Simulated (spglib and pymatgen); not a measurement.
```xyz
13
Lattice="2.6244 1.5152 8.0171 -2.6244 1.5152 8.0171 0.0000 -3.0304 8.0171" Properties=species:S:1:pos:R:3 pbc="T T T"
Ba     2.6244     1.5152     8.0171
Pb     0.0000     0.0000     5.2086
Pb     0.0000     0.0000    18.8429
C      0.0000     0.0000    10.3376
C      0.0000     0.0000    13.7138
O     -1.1254     0.6498    10.3571
O      1.1254    -0.6498    13.6943
O      0.0000    -1.2995    10.3571
O      0.0000     1.2995    13.6943
O      1.1254     0.6498    10.3571
O     -1.1254    -0.6498    13.6943
F      0.0000     0.0000     7.4516
F      0.0000     0.0000    16.5998
```

Reduce this cell to its standard setting and name the space group.

Trigonal, point group -3m, Pearson symbol hR13; the primitive cell holds 13 atoms. Sites, in one of the equivalent choices of origin:

Space group R-3m, hexagonal axes (No. 166); a = b = 5.249 Å, c = 24.051 Å, α = β = 90.00°, γ = 120.00°

| atom | site | symmetry | x | y | z |
|---|---|---|---|---|---|
| Ba | 3a | -3m | 0.0000 | 0.0000 | 0.0000 |
| Pb | 6c | 3m | 0.0000 | 0.0000 | 0.2166 |
| C | 6c | 3m | 0.0000 | 0.0000 | 0.4298 |
| O | 18h | .m | 0.1904 | 0.3808 | 0.0973 |
| F | 6c | 3m | 0.0000 | 0.0000 | 0.3098 |

The structure is the DFT-relaxed one (GGA, GGA+U or r2SCAN) of Materials Project entry mp-560874. Analysis: spglib and pymatgen, 0.01 Å.
